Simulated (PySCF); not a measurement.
Gas-phase reaction: 4 SiOF2 ⇌ 2 SiF4 + Si2O2 + 2 O

Energies from PySCF, thermal terms from the rigid-rotor harmonic-oscillator model, ideal gas at 1 bar. † marks an energy on the PBE0/def2-TZVP geometry and frequencies; other levels use their own. MP2 and CCSD(T) freeze the core. 6-31G* has spherical d functions here. Open shells (unrestricted): O (multiplicity 3, electronic degeneracy 9); the rest are closed-shell singlets. Spin-orbit splitting is ignored; it lowers the true energy and changes the entropy of O. B3LYP is the form with VWN-RPA correlation. SiOF2, Si2O2: computed as isolated molecules; such fragments, hydroxides, amides, oligomers or adducts are transient or little studied in the gas. MP2 isn't extrapolated to the basis-set limit; its ΔH°(298 K) is 431.6 kJ in def2-SVP and 539.2 kJ in def2-TZVPP. CCSD(T) isn't extrapolated to the basis-set limit; its ΔH°(298 K) is 316.1 kJ in def2-SVP and 414.9 kJ in def2-TZVPP. The harmonic model lacks anharmonicity and excited electronic states, which grow with temperature; levels with a mode under 35 cm⁻¹ are left out.

ΔH° and ΔS° at 298 K: B3LYP/6-31G* 396 kJ, 53 J/K; BLYP/def2-TZVP† 562 kJ, 53 J/K; CCSD(T)/def2-TZVPP† 415 kJ, 53 J/K; MP2/def2-SVP† 432 kJ, 53 J/K; PBE/def2-SVP 524 kJ, 53 J/K; PBE/def2-TZVP† 569 kJ, 53 J/K.

With the heat capacities included, give log10 K (1 bar) at 500, 600, 1000, 1800, 2500 K from B3LYP/6-31G*, BLYP/def2-TZVP†, CCSD(T)/def2-TZVPP†, MP2/def2-SVP†, PBE/def2-SVP, PBE/def2-TZVP†.


| T (K) | B3LYP/6-31G* | BLYP/def2-TZVP† | CCSD(T)/def2-TZVPP† | MP2/def2-SVP† | PBE/def2-SVP | PBE/def2-TZVP† |
|---|---|---|---|---|---|---|
| 500 | -38.5 | -55.9 | -40.5 | -42.2 | -51.8 | -56.6 |
| 600 | -31.5 | -46.0 | -33.2 | -34.6 | -42.6 | -46.6 |
| 1000 | -17.5 | -26.1 | -18.4 | -19.3 | -24.1 | -26.5 |
| 1800 | -7.9 | -12.7 | -8.5 | -8.9 | -11.6 | -12.9 |
| 2500 | -4.5 | -8.0 | -4.9 | -5.3 | -7.2 | -8.1 |
